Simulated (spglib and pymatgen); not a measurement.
Sr3Fe2MoO9: monoclinic, a = 17.8344 Å, b = 8.0090 Å, c = 5.6302 Å, α = 90.00°, β = 108.37°, γ = 90.00°.

### Question
Compute d for (032) and (312) and their interplanar angle.

### Answer
d(032) = 1.888 Å, d(312) = 2.090 Å, angle between normals 34.9°; both lie in the zone [4 6 -9].

### Question
Give the spacings of the planes (131) and (-1 3 1) and the angle between them.

### Answer
d(131) = 2.320 Å, d(-1 3 1) = 2.412 Å, angle between normals 15.9°; both lie in the zone [0 -1 3].

### Question
Give the spacings of the planes (-1 3 3) and (3 -1 -1) and the angle between them.

### Answer
d(-1 3 3) = 1.511 Å, d(3 -1 -1) = 4.045 Å, angle between normals 141.2°; both lie in the zone [0 1 -1].

The structure is the DFT-relaxed one (GGA, GGA+U or r2SCAN) of Materials Project entry mp-1218650. (spglib and pymatgen; tolerance 0.01 Å.)
